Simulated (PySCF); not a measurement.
Gas-phase reaction: 2 InH + F2 ⇌ 2 InF + 2 H

Energies from PySCF (xtb for GFN2), thermal terms from the rigid-rotor harmonic-oscillator model, ideal gas at 1 bar. † marks an energy on the PBE0/def2-TZVP geometry and frequencies; other levels use their own. MP2 freezes the core. Open shells (unrestricted): H (multiplicity 2); the rest are closed-shell singlets. GFN2 has no spin-polarisation term. In: scalar-relativistic def2 core potential, no spin-orbit coupling. InH: computed as isolated molecules; such fragments, hydroxides, amides, oligomers or adducts are transient or little studied in the gas. MP2 isn't extrapolated to the basis-set limit.

```tsv
level	ΔH°(298 K), kJ
GFN2-xTB	…
HF/def2-TZVP†	-508
MP2/def2-TZVPP†	-462
PBE/def2-SVP	-365
PBE/def2-TZVP†	…
PBE0/def2-QZVP†	…
PBE0/def2-SVP†	…
LDA/def2-TZVP†	-371
```

Some entries are withheld; supply them.


- GFN2-xTB, ΔH°(298 K), kJ: -363
- PBE/def2-TZVP†, ΔH°(298 K), kJ: -396
- PBE0/def2-QZVP†, ΔH°(298 K), kJ: -412
- PBE0/def2-SVP†, ΔH°(298 K), kJ: -377
